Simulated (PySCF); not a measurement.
Gas-phase reaction: 2 HOI + Cl₂ ⇌ I₂ + O₂ + 2 HCl

Energies from PySCF, thermal terms from the rigid-rotor harmonic-oscillator model, ideal gas at 1 bar. † marks an energy on the PBE0/def2-TZVP geometry and frequencies. MP2 and CCSD(T) freeze the core. Open shells (unrestricted): O₂ (multiplicity 3); the rest are closed-shell singlets. I: scalar-relativistic def2 core potential, no spin-orbit coupling. MP2 isn't extrapolated to the basis-set limit. CCSD(T) isn't extrapolated to the basis-set limit.

HF/def2-TZVP† gives ΔH°(298 K) = -139 kJ.

### Question
What do PBE0/def2-SVP†, CCSD(T)/def2-TZVPP†, MP2/def2-SVP† give?

### Answer
PBE0/def2-SVP†: -105 kJ; CCSD(T)/def2-TZVPP†: -22 kJ; MP2/def2-SVP†: -111 kJ. For scale, ΔH°(298 K) is -139 kJ at this level, -17 kJ at ωB97M-V/def2-TZVP†, and runs from -139 to 287 kJ over the 18 levels computed.
